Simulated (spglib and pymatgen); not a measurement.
Total pair distribution g(r) of the ideal crystal, all pairs weighted alike, broadened by a Gaussian of σ = 0.08 Å:

```
r (Å) | g(r)
      2.1 |  0.00
      2.2 |  0.04
      2.3 | ##### 0.56
      2.4 | ################ 1.80
      2.5 | ############### 1.71
      2.6 | ######## 0.88
      2.7 | ### 0.32
      2.8 | #### 0.44
      2.9 | ############# 1.50
      3.0 | ######################### 2.90
      3.1 | ############################## 3.43
      3.2 | ###################### 2.49
      3.3 | ############## 1.60
      3.4 | ########## 1.10
      3.5 | ####### 0.76
      3.6 | ##### 0.54
      3.7 | #### 0.42
      3.8 | ##### 0.60
      3.9 | #### 0.50
      4.0 | ##### 0.58
      4.1 | ##### 0.63
      4.2 | ####### 0.83
      4.3 | ########## 1.13
      4.4 | ######## 0.93
      4.5 | ###### 0.64
      4.6 | #### 0.48
      4.7 | #### 0.48
      4.8 | ####### 0.77
      4.9 | ####### 0.83
      5.0 | ##### 0.58
      5.1 | ######## 0.94
      5.2 | ############## 1.56
      5.3 | ############### 1.75
      5.4 | ############# 1.46
      5.5 | ############ 1.41
      5.6 | ############ 1.39
      5.7 | ########### 1.20
      5.8 | ########### 1.23
      5.9 | ############# 1.43
      6.0 | ########## 1.13
```

Q: Which structure gives this pair distribution?
A. La2Si3Rh, P6/mmm (No. 191), a = b = 8.2880 Å, c = 4.3684 Å, α = β = 90.00°, γ = 120.00°
B. Ce3Si2Rh3, Pnma (No. 62), a = 7.7269 Å, b = 14.8800 Å, c = 5.6560 Å, α = β = γ = 90.00°
C. Ce2ScSi2, P4/mbm (No. 127), a = b = 7.2759 Å, c = 4.3522 Å, α = β = γ = 90.00°

A: B, Ce3Si2Rh3, Pnma (No. 62), a = 7.7269 Å, b = 14.8800 Å, c = 5.6560 Å, α = β = γ = 90.00°

Other candidates: Ce2ScSi2, DFT-relaxed, Materials Project mp-1205723; La2Si3Rh, DFT-relaxed, Materials Project mp-1211323.

Structure: Materials Project mp-623044, relaxed with DFT. Analysis: spglib and pymatgen, 0.01 Å.
